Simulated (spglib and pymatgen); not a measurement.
**Ti$_{3}$B$_{4}$Mo$_{3}$ structure problem**

Space group Amm2 (No. 38); a = 3.1681 Å, b = 8.4540 Å, c = 8.5287 Å, α = β = γ = 90.00°

```csv
atom,site,symmetry,x,y,z
Ti,4d,m..,0.0000,0.2504,0.2493
Ti,2b,mm2,0.5000,0.5000,0.3247
B,2a,mm2,0.0000,0.0000,0.3917
B,2a,mm2,0.0000,0.0000,0.6079
B,4d,m..,0.0000,0.1078,0.0002
Mo,2b,mm2,0.5000,0.5000,0.6788
Mo,4e,m..,0.5000,0.1771,0.4990
```

Q: Which lines does a powder of this crystal give with Cu Kα1 radiation (λ = 1.54056 Å)?

A: Simulated powder pattern, Cu Kα1, λ = 1.54056 Å (kinematic, ideal powder, no thermal factors, no anomalous dispersion; the 30 strongest lines at most, above 1 %, up to 2θ = 90°):

```json
[
 {"2θ (°)": "14.74", "d (Å)": "6.004", "I/Imax (%)": "17", "hkl": "(011)"},
 {"2θ (°)": "28.14", "d (Å)": "3.168", "I/Imax (%)": "33", "hkl": "(100)"},
 {"2θ (°)": "29.73", "d (Å)": "3.002", "I/Imax (%)": "16", "hkl": "(022)"},
 {"2θ (°)": "31.91", "d (Å)": "2.802", "I/Imax (%)": "5.7", "hkl": "(111)"},
 {"2θ (°)": "33.22", "d (Å)": "2.695", "I/Imax (%)": "42", "hkl": "(013)"},
 {"2θ (°)": "33.46", "d (Å)": "2.676", "I/Imax (%)": "54", "hkl": "(031)"},
 {"2θ (°)": "35.26", "d (Å)": "2.543", "I/Imax (%)": "28", "hkl": "(102)"},
 {"2θ (°)": "35.38", "d (Å)": "2.535", "I/Imax (%)": "8.3", "hkl": "(120)"},
 {"2θ (°)": "41.40", "d (Å)": "2.179", "I/Imax (%)": "100", "hkl": "(122)"},
 {"2θ (°)": "42.36", "d (Å)": "2.132", "I/Imax (%)": "17", "hkl": "(004)"},
 {"2θ (°)": "42.75", "d (Å)": "2.114", "I/Imax (%)": "8.4", "hkl": "(040)"},
 {"2θ (°)": "44.08", "d (Å)": "2.053", "I/Imax (%)": "52", "hkl": "(113)"},
 {"2θ (°)": "44.27", "d (Å)": "2.044", "I/Imax (%)": "65", "hkl": "(131)"},
 {"2θ (°)": "47.73", "d (Å)": "1.904", "I/Imax (%)": "23", "hkl": "(024)"},
 {"2θ (°)": "48.00", "d (Å)": "1.894", "I/Imax (%)": "20", "hkl": "(042)"},
 {"2θ (°)": "58.19", "d (Å)": "1.584", "I/Imax (%)": "19", "hkl": "(200)"},
 {"2θ (°)": "63.72", "d (Å)": "1.459", "I/Imax (%)": "13", "hkl": "(035)"},
 {"2θ (°)": "64.02", "d (Å)": "1.453", "I/Imax (%)": "12", "hkl": "(053)"},
 {"2θ (°)": "68.68", "d (Å)": "1.366", "I/Imax (%)": "9.7", "hkl": "(213)"},
 {"2θ (°)": "68.82", "d (Å)": "1.363", "I/Imax (%)": "13", "hkl": "(231)"},
 {"2θ (°)": "69.20", "d (Å)": "1.356", "I/Imax (%)": "5.3", "hkl": "(144)"},
 {"2θ (°)": "71.07", "d (Å)": "1.325", "I/Imax (%)": "17", "hkl": "(135)"},
 {"2θ (°)": "71.35", "d (Å)": "1.321", "I/Imax (%)": "15", "hkl": "(153)"},
 {"2θ (°)": "72.87", "d (Å)": "1.297", "I/Imax (%)": "15", "hkl": "(106)"},
 {"2θ (°)": "73.50", "d (Å)": "1.287", "I/Imax (%)": "15", "hkl": "(160)"},
 {"2θ (°)": "74.57", "d (Å)": "1.272", "I/Imax (%)": "5.7", "hkl": "(204)"},
 {"2θ (°)": "78.48", "d (Å)": "1.218", "I/Imax (%)": "9.8", "hkl": "(224)"},
 {"2θ (°)": "78.69", "d (Å)": "1.215", "I/Imax (%)": "8.4", "hkl": "(242)"},
 {"2θ (°)": "88.35", "d (Å)": "1.105", "I/Imax (%)": "4.0", "hkl": "(146)"},
 {"2θ (°)": "88.68", "d (Å)": "1.102", "I/Imax (%)": "7.8", "hkl": "(164)"}
]
```

Coordinates from mp-1217082 of the Materials Project (computed, not measured). (spglib and pymatgen; tolerance 0.01 Å.)
